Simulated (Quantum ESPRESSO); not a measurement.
A user runs Quantum ESPRESSO on BeO (P6_3mc, 4 atoms in the cell) and asks whether the run is sound. The aim is a self-consistent single point with DFT, PBE, plane waves, SSSP 1.1.2 efficiency (PBE) pseudopotentials.

Cell that was meant: a = 2.6819 Å, b = 2.6819 Å, c = 4.3559 Å, α = 90.00°, β = 90.00°, γ = 120.00°.

Part of the input:

```fortran
    ibrav = 0
    nat = 4
    ntyp = 2
    ecutwfc = 28
    ecutrho = 224
    occupations = 'fixed'
    nbnd = 14
/
```

The program printed (abridged):

```
     file O.pbe-n-kjpaw_psl.0.1.UPF: wavefunction(s)  2P renormalized
     Message from routine setup:
   [... lines left out ...]
        k(    1) = (   0.0000000   0.0000000   0.0000000), wk =   0.0040000
        k(    2) = (   0.0000000   0.0000000   0.1231384), wk =   0.0080000
        k(    3) = (   0.0000000   0.0000000   0.2462768), wk =   0.0080000
   [... 39 lines left out ...]

     Dense  grid:    10335 G-vectors     FFT dimensions: (  25,  25,  40)

     Smooth grid:     3693 G-vectors     FFT dimensions: (  18,  18,  30)

     Initial potential from superposition of free atoms

     starting charge      19.9997, renormalised to      20.0000
     Self-consistent Calculation

     iteration #  1     ecut=    28.00 Ry     beta= 0.40

     total energy              =    -140.03353413 Ry
     estimated scf accuracy    <       0.42169045 Ry

     iteration #  2     ecut=    28.00 Ry     beta= 0.40

     total energy              =    -140.10728325 Ry
     estimated scf accuracy    <       0.02938090 Ry

     iteration #  3     ecut=    28.00 Ry     beta= 0.40

     total energy              =    -140.10730967 Ry
     estimated scf accuracy    <       0.00995486 Ry

   [... 4 blocks of this kind left out ...]

     iteration #  8     ecut=    28.00 Ry     beta= 0.40

     total energy              =    -140.10764277 Ry
     estimated scf accuracy    <       0.00000012 Ry

     iteration #  9     ecut=    28.00 Ry     beta= 0.40
     End of self-consistent calculation

     highest occupied, lowest unoccupied level (ev):     6.5571   14.1919

!    total energy              =    -140.10764280 Ry
     estimated scf accuracy    <          6.6E-10 Ry

     convergence has been achieved in   9 iterations

     Forces acting on atoms (cartesian axes, Ry/au):

     atom    1 type  1   force =     0.00000000    0.00000000   -0.00034918
     atom    2 type  1   force =    -0.00000000   -0.00000000   -0.00034918
     atom    3 type  2   force =    -0.00000000    0.00000000    0.00034918
     atom    4 type  2   force =     0.00000000    0.00000000    0.00034918

     Total force =     0.000698     Total SCF correction =     0.000010

          total   stress  (Ry/bohr**3)                   (kbar)     P=     -825.48
  -0.00561330  -0.00000000   0.00000000         -825.75       -0.00        0.00
  -0.00000000  -0.00561330   0.00000000           -0.00     -825.75        0.00
   0.00000000   0.00000000  -0.00560783            0.00        0.00     -824.94

   JOB DONE.
```

Can these results be used? Check the input.

The run is not sound. The fault is an energy in the wrong unit. A bare number is read in the key's own unit, and eV, Ry (13.6 eV) and Ha (27.2 eV) lie far apart, so the setting ends up far from the one that was meant. To fix it, convert the value to the unit that the key expects. The run converged in 9 iterations without an error; against the sound input the free energy rises by 800 meV/atom, the pressure goes from 7.64 to -82.55 GPa, the largest force goes from 0.023 to 0.009 eV/Å and the gap on the mesh goes from 7.813 to 7.635 eV.

An input that runs soundly differs in these lines (not the only fix; some lines may just follow from the change or write a value another way):
```diff
-    ecutwfc = 28
-    ecutrho = 224
+    ecutwfc = 55
+    ecutrho = 440
```

With that input, the run converged in 11 iterations: free energy E − TS -1909.4615 eV; top of the valence band (on the code's own zero) 6.48 eV; gap on the k-point mesh 7.81 eV; pressure 7.64 GPa; largest force (vector length) 0.023 eV/Å (DFT, PBE, plane waves, SSSP 1.1.2 efficiency (PBE) pseudopotentials).

On the sound input: the starting cell comes from a database of computed structures (which also holds hypothetical and non-ambient phases and stackings), without a prior relaxation at this level. Its lattice was rescaled by a random factor within 2.5 % of one. With a pressure of about 8 GPa the cell is away from its equilibrium volume at this level.
